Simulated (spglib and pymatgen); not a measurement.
Space group Im-3 (No. 204); a = b = c = 7.545 Å, α = β = γ = 90.00°

```tsv
atom	site	symmetry	x	y	z
La	2a	m-3.	0.0000	0.0000	0.0000
Cu	6b	mmm..	0.0000	0.0000	0.5000
Ru	8c	.-3.	0.2500	0.2500	0.2500
O	24g	m..	0.0000	0.3061	0.1727
```

Task: Generate every atomic position in the conventional cell.

Result: 40 atoms, in fractional coordinates:

| atom | x | y | z |
|---|---|---|---|
| La | 0.0000 | 0.0000 | 0.0000 |
| La | 0.5000 | 0.5000 | 0.5000 |
| Cu | 0.0000 | 0.0000 | 0.5000 |
| Cu | 0.0000 | 0.5000 | 0.0000 |
| Cu | 0.0000 | 0.5000 | 0.5000 |
| Cu | 0.5000 | 0.0000 | 0.0000 |
| Cu | 0.5000 | 0.0000 | 0.5000 |
| Cu | 0.5000 | 0.5000 | 0.0000 |
| Ru | 0.2500 | 0.2500 | 0.2500 |
| Ru | 0.2500 | 0.2500 | 0.7500 |
| Ru | 0.2500 | 0.7500 | 0.2500 |
| Ru | 0.2500 | 0.7500 | 0.7500 |
| Ru | 0.7500 | 0.2500 | 0.2500 |
| Ru | 0.7500 | 0.2500 | 0.7500 |
| Ru | 0.7500 | 0.7500 | 0.2500 |
| Ru | 0.7500 | 0.7500 | 0.7500 |
| O | 0.0000 | 0.3061 | 0.1727 |
| O | 0.0000 | 0.3061 | 0.8273 |
| O | 0.0000 | 0.6939 | 0.1727 |
| O | 0.0000 | 0.6939 | 0.8273 |
| O | 0.1727 | 0.0000 | 0.3061 |
| O | 0.1727 | 0.0000 | 0.6939 |
| O | 0.1939 | 0.3273 | 0.5000 |
| O | 0.1939 | 0.6727 | 0.5000 |
| O | 0.3061 | 0.1727 | 0.0000 |
| O | 0.3061 | 0.8273 | 0.0000 |
| O | 0.3273 | 0.5000 | 0.1939 |
| O | 0.3273 | 0.5000 | 0.8061 |
| O | 0.5000 | 0.1939 | 0.3273 |
| O | 0.5000 | 0.1939 | 0.6727 |
| O | 0.5000 | 0.8061 | 0.3273 |
| O | 0.5000 | 0.8061 | 0.6727 |
| O | 0.6727 | 0.5000 | 0.1939 |
| O | 0.6727 | 0.5000 | 0.8061 |
| O | 0.6939 | 0.1727 | 0.0000 |
| O | 0.6939 | 0.8273 | 0.0000 |
| O | 0.8061 | 0.3273 | 0.5000 |
| O | 0.8061 | 0.6727 | 0.5000 |
| O | 0.8273 | 0.0000 | 0.3061 |
| O | 0.8273 | 0.0000 | 0.6939 |

Structure: Materials Project mp-680690, relaxed with DFT. (spglib and pymatgen; tolerance 0.01 Å.)
